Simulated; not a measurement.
CdTe in P6₃/mmc

Space group P6₃/mmc (No. 194); a = b = 4.3360 Å, c = 7.1407 Å, α = β = 90.00°, γ = 120.00°

```
atom  site  symmetry       x       y       z
----  ----  --------  ------  ------  ------
Cd      2a      -3m.  0.0000  0.0000  0.0000
Te      2c      -6m2  0.3333  0.6667  0.2500
```

What layers does a cut along (001) meet, and what is the surface unit cell?

Surface mesh 4.336 Å × 4.336 Å, angle 120.0°, area 16.28 Å². The stacking repeats (up to a lateral shift) every 7.141 Å. Layers (atoms within 0.1 Å grouped), per mesh:

```json
[
 {"layer": "1", "height (Å)": "0.00", "atoms": "Cd", "gap to next (Å)": "1.79"},
 {"layer": "2", "height (Å)": "1.79", "atoms": "Te", "gap to next (Å)": "1.79"},
 {"layer": "3", "height (Å)": "3.57", "atoms": "Cd", "gap to next (Å)": "1.79"},
 {"layer": "4", "height (Å)": "5.36", "atoms": "Te", "gap to next (Å)": "1.79"}
]
```

Cell and atoms are relaxed ones (PBE, not spin-polarised, no dispersion term). This is a model phase: the elements were set into a structure type, and it need not exist. Analysis: spglib and pymatgen, 0.01 Å.
